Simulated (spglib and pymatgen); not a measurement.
Dy$_{4}$In(NiGe$_{2}$)$_{2}$: one structure

Space group C2/m (No. 12); a = 15.5194 Å, b = 4.2420 Å, c = 7.0592 Å, α = 90.00°, β = 108.72°, γ = 90.00°

```
atom  site  symmetry       x       y       z
----  ----  --------  ------  ------  ------
Dy      4i         m  0.3443  0.0000  0.0620
Dy      4i         m  0.0918  0.5000  0.3910
In      2a       2/m  0.0000  0.0000  0.0000
Ni      4i         m  0.2166  0.0000  0.6439
Ge      4i         m  0.0654  0.0000  0.6623
Ge      4i         m  0.2042  0.0000  0.2726
```

Q: List the strongest reflections for Fe Kα radiation (λ = 1.93735 Å).

A: Simulated powder pattern, Fe Kα, λ = 1.93735 Å (kinematic, ideal powder, no thermal factors, no anomalous dispersion; the 30 strongest lines at most, above 1 %, up to 2θ = 90°):

```tsv
2θ (°)	d (Å)	I/Imax (%)	hkl
27.50	4.076	6.2	(110)
32.18	3.495	6.4	(-2 0 2)
35.16	3.207	27	(310)
41.56	2.730	21	(202)
41.96	2.705	15	(-1 1 2)
42.37	2.680	74	(311)
43.69	2.604	100	(-3 1 2)
44.04	2.584	29	(-6 0 1)
45.74	2.492	36	(-5 1 1)
46.01	2.479	52	(112)
47.27	2.416	34	(510)
48.21	2.372	22	(-6 0 2)
50.93	2.253	15	(-4 0 3)
51.53	2.229	22	(003)
54.35	2.121	51	(020)
55.13	2.093	20	(601)
61.96	1.882	6.5	(710)
66.95	1.756	6.1	(-2 0 4)
70.66	1.675	9.7	(222)
71.96	1.649	6.8	(-6 0 4)
72.44	1.639	14	(-6 2 1)
74.67	1.597	11	(-1 1 4)
74.90	1.593	14	(-9 1 1)
75.41	1.584	7.7	(-5 1 4)
75.56	1.581	12	(-6 2 2)
77.70	1.544	9.1	(-4 2 3)
78.17	1.536	13	(023)
81.11	1.490	14	(621)
81.65	1.482	13	(-9 1 3)
83.29	1.458	13	(513)
```

Structure: Materials Project mp-20748, relaxed with DFT. By spglib and pymatgen, symprec 0.01 Å.
